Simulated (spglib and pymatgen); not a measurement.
## K2Mn(NbCl3)6: one structure

A powder of K₂Mn(NbCl₃)₆ is trigonal.

Simulated powder pattern, Cu Kα, λ = 1.54184 Å (kinematic, ideal powder, no thermal factors, no anomalous dispersion; the 18 strongest lines at most, above 1 %, up to 2θ = 90°):

```tsv
2θ (°)	I/Imax (%)
10.36	42
11.49	82
12.96	100
21.71	20
26.73	14
30.09	10
34.18	92
34.94	15
38.39	23
39.56	13
40.08	14
40.29	13
40.83	43
44.11	11
44.25	16
46.25	11
51.87	33
55.49	22
```

**Question.** What lattice and cell parameters give these lines?

**Answer.** Centring R, a = b = 9.3281 Å, c = 25.6264 Å, α = β = 90.00°, γ = 120.00°. Lines: 10.36° (0003), 11.49° (1 0 -1 1), 12.96° (0 1 -1 2), 21.71° (1 1 -2 3)+(2 -1 -1 3), 26.73° (1 0 -1 7), 30.09° (1 2 -3 2)+(3 -2 -1 2), 34.18° (3 -2 -1 5)+(1 2 -3 5), 34.94° (3 0 -3 3)+(0 3 -3 3), 38.39° (2 1 -3 7)+(3 -1 -2 7), 39.56° (0 3 -3 6)+(3 0 -3 6), 40.08° (2 2 -4 3)+(4 -2 -2 3), 40.29° (0 1 -1 11), 40.83° (3 -2 -1 8)+(1 2 -3 8), 44.11° (3 1 -4 5)+(4 -1 -3 5), 44.25° (4 -2 -2 6)+(2 2 -4 6), 46.25° (2 1 -3 10)+(3 -1 -2 10), 51.87° (1 4 -5 0)+(4 1 -5 0), 55.49° (2 1 -3 13)+(3 -1 -2 13). The structure behind the pattern has space group R-3, hexagonal axes (No. 148); the lines alone need not fix it.

Coordinates from mp-570972 of the Materials Project (computed, not measured). Analysis: spglib and pymatgen, 0.01 Å.
